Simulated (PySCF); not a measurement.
Gas-phase reaction: 2 AlH₂Cl + 2 Cl₂ + N₂H₂ → 2 AlCl₃.NH₃

Method: PySCF energies plus ideal-gas RRHO corrections (1 bar). † marks an energy on the PBE0/def2-TZVP geometry and frequencies; other levels use their own. 6-31G* has spherical d functions here. All species are closed-shell singlets. Adducts (AlCl₃.NH₃) have no counterpoise correction, and HF, PBE, BLYP, B3LYP and PBE0 lack dispersion. AlH₂Cl: computed as isolated molecules; such fragments, hydroxides, amides, oligomers or adducts are transient or little studied in the gas.

BLYP/def2-TZVP† gives ΔH°(298 K) = -1364 kJ.

### Question
What do HF/6-31G*, PBE0/def2-SVP†, PBE0/def2-QZVP† give?

### Answer
HF/6-31G*: -1556 kJ; PBE0/def2-SVP†: -1584 kJ; PBE0/def2-QZVP†: -1517 kJ. For scale, ΔH°(298 K) is -1364 kJ at this level, -1530 kJ at ωB97M-V/def2-TZVP†, and runs from -1626 to -1111 kJ over the 19 levels computed.
